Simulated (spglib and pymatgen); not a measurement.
The cell below is in an arbitrary setting: basis, origin, orientation and order of atoms are not standard.

```xyz
34
Lattice="-2.0820 0.3721 -11.0640 2.3096 3.8896 -6.0380 3.0816 -4.6161 -13.3825" Properties=species:S:1:pos:R:3 pbc="T T T"
B      1.8525     0.5506   -21.0872
B      0.9923    -1.4912    -7.5107
B      0.2718     2.5771   -15.0374
B      0.6687     2.0002   -16.6317
B      1.4740     1.0703   -19.4689
B      2.8163    -4.1305   -14.7518
B      2.3962    -0.3390   -23.9986
B      2.1945    -2.9980   -11.9423
B      0.0701    -0.0819    -2.9811
B      2.7316    -0.9065   -25.6103
B      0.6138    -0.9715    -5.8924
B      1.7976    -2.4210   -10.3479
Ba     2.3953    -1.9513   -18.5368
Ba     0.8545     0.3567   -11.8455
Ba     0.0710     1.5304    -8.4429
Ba     1.6118    -0.7776   -15.1341
Ni     3.5473    -0.0264   -22.1594
Ni     1.1938    -0.9228   -22.4024
Ni     1.9968    -2.5139   -26.9070
Ni     1.2725     0.5019    -4.5773
Ni     0.1453     0.3970   -17.8607
Ni     2.9883     2.0303    -9.9272
Ni     3.4881     0.5296   -19.7610
Ni     1.4691    -2.1510   -24.5192
Ni     0.1543     4.0340   -16.5196
Ni     1.7875     1.4384   -23.0904
Ni     0.6750     2.7681   -18.5668
Ni     1.2878     2.9391   -13.2566
Ni     2.3159     2.2340   -15.3805
Ni     2.5396    -0.1932   -27.5620
Ni     2.4599     1.2347   -17.6372
Ni     4.1008     0.7007   -14.4508
Ni     2.3210    -0.8178    -9.1190
Ni     1.2286     3.4951   -10.8582
```

Task: Find the space group, the conventional cell and the occupied Wyckoff positions.

Result: Trigonal, point group -3m, Pearson symbol hR34; the primitive cell holds 34 atoms. Sites, in one of the equivalent choices of origin:

Space group R-3c, hexagonal axes (No. 167); a = b = 10.040 Å, c = 14.488 Å, α = β = 90.00°, γ = 120.00°

```json
[
 {"atom": "Ba", "site": "12c", "symmetry": "3.", "x": "0.0000", "y": "0.0000", "z": "0.1229"},
 {"atom": "Ni", "site": "36f", "symmetry": "1", "x": "0.3500", "y": "0.1912", "z": "0.0827"},
 {"atom": "Ni", "site": "18e", "symmetry": ".2", "x": "0.5345", "y": "0.5345", "z": "0.2500"},
 {"atom": "B", "site": "36f", "symmetry": "1", "x": "0.0113", "y": "0.3355", "z": "0.0232"}
]
```

Structure: Materials Project mp-29219, relaxed with DFT. (spglib and pymatgen; tolerance 0.01 Å.)
